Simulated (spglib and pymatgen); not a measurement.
## Ca(GeRh)2 in I4/mmm

Space group I4/mmm (No. 139); a = b = 4.1465 Å, c = 10.4114 Å, α = β = γ = 90.00°

| atom | site | symmetry | x | y | z |
|---|---|---|---|---|---|
| Ca | 2a | 4/mmm | 0.0000 | 0.0000 | 0.0000 |
| Ge | 4e | 4mm | 0.0000 | 0.0000 | 0.3734 |
| Rh | 4d | -4m2 | 0.0000 | 0.5000 | 0.2500 |

**Question.** How many optical modes are there at Γ, of which symmetry, and which show in IR and Raman spectra?

**Answer.** Point group 4/mmm, 5 atoms in the primitive cell, 15 modes. Γ = A1g + B1g + 2Eg + 3A2u + 3Eu. Acoustic: A2u + Eu. IR active: 2A2u + 2Eu. Raman active: A1g + B1g + 2Eg. Silent: none. (Labels as in phonopy's character tables, standard setting.)

The structure is the DFT-relaxed one (GGA, GGA+U or r2SCAN) of Materials Project entry mp-16261. Worked out with spglib and pymatgen to 0.01 Å.
